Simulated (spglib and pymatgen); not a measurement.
MnZn$_{3}$S$_{4}$: a form to analyse

A powder of MnZn₃S₄ is trigonal.

Simulated powder pattern, Co Kα, λ = 1.79026 Å (kinematic, ideal powder, no thermal factors, no anomalous dispersion; the 18 strongest lines at most, above 1 %, up to 2θ = 90°):

```
2θ (°)  I/Imax (%)
------  ----------
8.06           4.1
30.89           96
32.66           60
35.06          100
45.58           35
54.95           71
59.85           72
64.38           11
65.41           46
66.86           15
68.45          1.6
74.08          8.0
76.97          1.8
85.61           26
89.61          9.2
```

**Question.** Index the lines and give the lattice centring and cell parameters.

**Answer.** Centring P, a = 3.881 Å, b = 3.881 Å, c = 12.733 Å, α = 90.00°, β = 90.00°, γ = 120.00°. Lines: 8.06° (0001), 30.89° (1 0 -1 0), 32.66° (0004), 35.06° (1 0 -1 2)+(0 1 -1 2), 45.58° (1 0 -1 4)+(0 1 -1 4), 54.95° (1 1 -2 0), 59.85° (1 0 -1 6)+(0 1 -1 6), 64.38° (2 0 -2 0), 65.41° (1 1 -2 4), 66.86° (0 2 -2 2)+(2 0 -2 2), 68.45° (0008), 74.08° (0 2 -2 4)+(2 0 -2 4), 76.97° (1 0 -1 8)+(0 1 -1 8), 85.61° (0 2 -2 6)+(2 0 -2 6), 89.61° (2 1 -3 0). The structure behind the pattern has space group P3m1 (No. 156); the lines alone need not fix it.

Structure: Materials Project mp-1221534, relaxed with DFT. By spglib and pymatgen, symprec 0.01 Å.
